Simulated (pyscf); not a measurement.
Optimised with ωB97X-D3(BJ)/def2-SVP in PySCF.

Task: For H₃C–Al(NH₂)–NH₂ (SMILES [CH3][Al]([NH2])[NH2]) + NH₃ (SMILES N) → H₂N–Al(NH₂)–NH₂ (SMILES [NH2][Al]([NH2])[NH2]) + CH₄ (SMILES C), a four-centre exchange (singlet surface; Al–C, H–N broken, Al–N, C–H formed), PBE/def2-TZVP gives ΔE‡ = 42.2 kJ/mol and ΔE = -76.3 kJ/mol (zero: the separated reactants). In which direction and how far do PBE0-D3(BJ)/def2-TZVP, M06-2X/def2-TZVP, ωB97M-D3(BJ)/def2-TZVP move these?

Result: PBE0-D3(BJ): ΔE‡ = 40.6 kJ/mol, ΔE = -78.9 kJ/mol; M06-2X: ΔE‡ = 46.5 kJ/mol, ΔE = -88.7 kJ/mol; ωB97M-D3(BJ): ΔE‡ = 54.1 kJ/mol, ΔE = -82.5 kJ/mol. PBE's barrier lies among them. Its reaction energy lies over all of them, by 2.6 to 12.4 kJ/mol. On the reactant side the descent ends in an adduct with a Al–N contact, 91.4 kJ/mol under the separated species and 141.2 kJ/mol under the saddle at ωB97X-D3(BJ)/def2-TZVP. What is counted as formed (Al–N) is already present as a longer contact in the reactant adduct; forming that adduct is a step of its own. At the saddle there is also a short Al–H contact that neither side keeps. This is the saddle that the search found; another between the same sides may lie lower.
